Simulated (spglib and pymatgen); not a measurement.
Space group Fm-3m (No. 225); a = 8.979 Å, b = 8.979 Å, c = 8.979 Å, α = 90.00°, β = 90.00°, γ = 90.00°

| atom | site | symmetry | x | y | z |
|---|---|---|---|---|---|
| Tl | 8c | -43m | 0.2500 | 0.2500 | 0.2500 |
| Tl | 4b | m-3m | 0.5000 | 0.5000 | 0.5000 |
| Ga | 4a | m-3m | 0.0000 | 0.0000 | 0.0000 |
| F | 24e | 4m.m | 0.0000 | 0.0000 | 0.2115 |

Task: Which reflections appear in the electron diffraction pattern down [112]?

Result: one of each Friedel pair, out to 0.63 1/Å (kinematic intensities, thin crystal, no double diffraction; above 0.5 % of the strongest):

| hkl | g (1/Å) | d (Å) | I (%) |
|---|---|---|---|
| 1 1 -1 | 0.193 | 5.184 | 0.6 |
| 2 -2 0 | 0.315 | 3.175 | 100 |
| 3 -1 -1 | 0.369 | 2.707 | 2.5 |
| 1 -3 1 | 0.369 | 2.707 | 2.5 |
| 2 2 -2 | 0.386 | 2.592 | 17 |
| 3 3 -3 | 0.579 | 1.728 | 7.0 |
| 4 -4 0 | 0.630 | 1.587 | 66 |

The structure is the DFT-relaxed one (GGA, GGA+U or r2SCAN) of Materials Project entry mp-1205554. (spglib and pymatgen; tolerance 0.01 Å.)
